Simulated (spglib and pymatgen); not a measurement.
Space group I-4 (No. 82); a = b = 5.3470 Å, c = 11.6389 Å, α = β = γ = 90.00°

```json
[
 {"atom": "Na", "site": "2b", "symmetry": "-4..", "x": "0.0000", "y": "0.0000", "z": "0.5000"},
 {"atom": "Eu", "site": "2c", "symmetry": "-4..", "x": "0.0000", "y": "0.5000", "z": "0.2500"},
 {"atom": "Mo", "site": "2d", "symmetry": "-4..", "x": "0.5000", "y": "0.0000", "z": "0.2500"},
 {"atom": "Mo", "site": "2a", "symmetry": "-4..", "x": "0.0000", "y": "0.0000", "z": "0.0000"},
 {"atom": "O", "site": "8g", "symmetry": "1", "x": "0.1459", "y": "0.7596", "z": "0.0863"},
 {"atom": "O", "site": "8g", "symmetry": "1", "x": "0.3422", "y": "0.2382", "z": "0.1673"}
]
```

**Question.** With the formal charges Na +1, Eu +3, Mo +6, O -2, give the electrostatic site potentials and the Ewald energy per formula unit.

**Answer.** Ewald energy -611.64 eV per NaEu(MoO4)2 (-59014 kJ/mol). Potentials: Na (2b) -17.57 V, Eu (2c) -30.62 V, Mo (2d) -58.34 V, Mo (2a) -59.02 V, O (8g at 0.146, 0.760, 0.086) 25.40 V, O (8g at 0.342, 0.238, 0.167) 25.81 V (zero of potential: the cell average). This is the point-charge term alone, without repulsion, polarisation or covalency.

The structure is the DFT-relaxed one (GGA, GGA+U or r2SCAN) of Materials Project entry mp-1210114. Analysis: spglib and pymatgen, 0.01 Å.
